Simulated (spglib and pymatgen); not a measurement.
An unreduced description of a crystal follows.

```yaml
crystal:
  lattice:
    - [-7.44815, -5.02763, 1.40659]
    - [11.06677, 7.39097, 6.59658]
    - [-2.44376, 7.19136, 12.76429]
  atoms:
    - { symbol: Ge, position: [0.48376, 0.19941, 0.70011] }
    - { symbol: Ge, position: [0.98376, 0.82441, 0.20011] }
    - { symbol: Ge, position: [0.98376, 0.19941, 0.07511] }
    - { symbol: Ge, position: [0.98376, 0.94941, 0.45011] }
    - { symbol: Ge, position: [0.48376, 0.82441, 0.95011] }
    - { symbol: Ge, position: [0.48376, 0.94941, 0.57511] }
    - { symbol: O, position: [0.41738, 0.59489, 0.61287] }
    - { symbol: O, position: [0.41738, 0.44979, 0.41197] }
    - { symbol: O, position: [0.26482, 0.05637, 0.18001] }
    - { symbol: O, position: [0.06842, 0.95817, 0.03735] }
    - { symbol: O, position: [0.26482, 0.21037, 0.23825] }
    - { symbol: O, position: [0.68442, 0.42017, 0.67111] }
    - { symbol: O, position: [0.18442, 0.12107, 0.47021] }
    - { symbol: O, position: [0.06842, 0.87131, 0.47911] }
    - { symbol: O, position: [0.76482, 0.21037, 0.52601] }
    - { symbol: O, position: [0.76482, 0.26861, 0.68001] }
    - { symbol: O, position: [0.41738, 0.79579, 0.26687] }
    - { symbol: O, position: [0.26482, 0.26861, 0.02601] }
    - { symbol: O, position: [0.68442, 0.83331, 0.97021] }
    - { symbol: O, position: [0.91738, 0.79579, 0.91197] }
    - { symbol: O, position: [0.06842, 0.31307, 0.12421] }
    - { symbol: O, position: [0.91738, 0.59489, 0.76687] }
    - { symbol: O, position: [0.18442, 0.42017, 0.88335] }
    - { symbol: O, position: [0.76482, 0.05637, 0.73825] }
    - { symbol: O, position: [0.56842, 0.95817, 0.97911] }
    - { symbol: O, position: [0.91738, 0.44979, 0.11287] }
    - { symbol: O, position: [0.68442, 0.12107, 0.38335] }
    - { symbol: O, position: [0.56842, 0.87131, 0.62421] }
    - { symbol: O, position: [0.18442, 0.83331, 0.17111] }
    - { symbol: O, position: [0.56842, 0.31307, 0.53735] }
    - { symbol: Sb, position: [0.92588, 0.32441, 0.82511] }
    - { symbol: Sb, position: [0.92588, 0.51653, 0.32511] }
    - { symbol: Sb, position: [0.42588, 0.32441, 0.82511] }
    - { symbol: Sb, position: [0.65740, 0.44017, 0.01723] }
    - { symbol: Sb, position: [0.42588, 0.01653, 0.32511] }
    - { symbol: Sb, position: [0.42588, 0.51653, 0.13299] }
    - { symbol: Sb, position: [0.15740, 0.44017, 0.51723] }
    - { symbol: Sb, position: [0.92588, 0.01653, 0.63299] }
```

Determine the space group and list the independent atoms.

Cubic, point group -43m, Pearson symbol cI76; the primitive cell holds 38 atoms. Sites, in one of the equivalent choices of origin:

Space group I-43d (No. 220); a = b = c = 10.503 Å, α = β = γ = 90.00°

| atom | site | symmetry | x | y | z |
|---|---|---|---|---|---|
| Ge | 12b | -4.. | 0.1250 | 0.5000 | 0.2500 |
| Sb | 16c | .3. | 0.1539 | 0.1539 | 0.1539 |
| O | 48e | 1 | 0.0336 | 0.3796 | 0.1787 |

The structure is the DFT-relaxed one (GGA, GGA+U or r2SCAN) of Materials Project entry mp-1201722. Analysis: spglib and pymatgen, 0.01 Å.
